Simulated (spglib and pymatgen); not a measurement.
Simulated powder pattern, Cu Kα, λ = 1.54184 Å (kinematic, ideal powder, no thermal factors, no anomalous dispersion; the 14 strongest lines at most, above 1 %, up to 2θ = 90°):

| 2θ (°) | I/Imax (%) |
|---|---|
| 22.69 | 33 |
| 24.59 | 31 |
| 29.83 | 17 |
| 30.65 | 22 |
| 33.25 | 23 |
| 35.42 | 15 |
| 37.05 | 84 |
| 39.68 | 100 |
| 40.39 | 57 |
| 40.72 | 21 |
| 58.70 | 14 |
| 67.57 | 24 |
| 72.97 | 16 |
| 81.60 | 16 |

Problem. Which structure gives this pattern?
A) Tb4CdPt, F-43m (No. 216), a = b = c = 13.6925 Å, α = β = γ = 90.00°
B) Tb5(In2Pt)2, Pbam (No. 55), a = 8.0890 Å, b = 18.2293 Å, c = 3.6484 Å, α = β = γ = 90.00°
C) Tb5(In2Pd)2, Pbam (No. 55), a = 8.0640 Å, b = 18.2618 Å, c = 3.6485 Å, α = β = γ = 90.00°
D) Tb2In16Pt7, Cmmm (No. 65), a = 12.3603 Å, b = 20.2719 Å, c = 4.4661 Å, α = β = γ = 90.00°

Solution. D, Tb2In16Pt7, Cmmm (No. 65), a = 12.3603 Å, b = 20.2719 Å, c = 4.4661 Å, α = β = γ = 90.00°

Other candidates: Tb4CdPt, DFT-relaxed, Materials Project mp-1208468; Tb5(In2Pd)2, DFT-relaxed, Materials Project mp-1192980; Tb5(In2Pt)2, DFT-relaxed, Materials Project mp-1208691.

Coordinates from mp-570630 of the Materials Project (computed, not measured). Analysis: spglib and pymatgen, 0.01 Å.
